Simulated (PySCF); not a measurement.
Gas-phase reaction: 3 GeCl2 + 2 CCl4 = 3 GeCl4 + 2 CCl

Energies from PySCF (xtb for GFN2), thermal terms from the rigid-rotor harmonic-oscillator model, ideal gas at 1 bar. † marks an energy on the PBE0/def2-TZVP geometry and frequencies; other levels use their own. MP2 and CCSD(T) freeze the core. 6-31G* has spherical d functions here. Open shells (unrestricted): CCl (multiplicity 2, electronic degeneracy 4); the rest are closed-shell singlets. GFN2 has no spin-polarisation term. Spin-orbit splitting is ignored; it lowers the true energy and changes the entropy of CCl. B3LYP is the form with VWN-RPA correlation. Ge: all electrons, no relativistic terms. MP2 isn't extrapolated to the basis-set limit; its ΔH°(298 K) is -12.7 kJ in def2-SVP and -5.5 kJ in def2-TZVPP. CCSD(T) isn't extrapolated to the basis-set limit; its ΔH°(298 K) is -29.4 kJ in def2-SVP and -48.8 kJ in def2-TZVPP. The harmonic model lacks anharmonicity and excited electronic states, which grow with temperature; levels with a mode under 35 cm⁻¹ are left out.

ΔH° and ΔS° at 298 K: B3LYP/6-31G* 128 kJ, -7 J/K; CCSD(T)/def2-TZVPP† -49 kJ, -9 J/K; GFN2-xTB 491 kJ, 12 J/K; HF/def2-TZVP† -264 kJ, -9 J/K; M06-2X/def2-TZVP† -23 kJ, -9 J/K; MP2/def2-SVP† -13 kJ, -9 J/K.

Q: With the heat capacities included, give log10 K (1 bar) at 500, 600, 800, 1200, 1800 K from B3LYP/6-31G*, CCSD(T)/def2-TZVPP†, GFN2-xTB, HF/def2-TZVP†, M06-2X/def2-TZVP†, MP2/def2-SVP†.

A: 
```json
[
 {"T (K)": "500", "B3LYP/6-31G*": "-13.6", "CCSD(T)/def2-TZVPP†": "4.8", "GFN2-xTB": "-50.5", "HF/def2-TZVP†": "27.3", "M06-2X/def2-TZVP†": "2.1", "MP2/def2-SVP†": "1.0"},
 {"T (K)": "600", "B3LYP/6-31G*": "-11.3", "CCSD(T)/def2-TZVPP†": "4.0", "GFN2-xTB": "-41.9", "HF/def2-TZVP†": "22.7", "M06-2X/def2-TZVP†": "1.8", "MP2/def2-SVP†": "0.9"},
 {"T (K)": "800", "B3LYP/6-31G*": "-8.4", "CCSD(T)/def2-TZVPP†": "3.1", "GFN2-xTB": "-31.1", "HF/def2-TZVP†": "17.1", "M06-2X/def2-TZVP†": "1.4", "MP2/def2-SVP†": "0.7"},
 {"T (K)": "1200", "B3LYP/6-31G*": "-5.4", "CCSD(T)/def2-TZVPP†": "2.2", "GFN2-xTB": "-20.2", "HF/def2-TZVP†": "11.6", "M06-2X/def2-TZVP†": "1.1", "MP2/def2-SVP†": "0.7"},
 {"T (K)": "1800", "B3LYP/6-31G*": "-3.3", "CCSD(T)/def2-TZVPP†": "1.7", "GFN2-xTB": "-12.9", "HF/def2-TZVP†": "8.0", "M06-2X/def2-TZVP†": "1.0", "MP2/def2-SVP†": "0.7"}
]
```
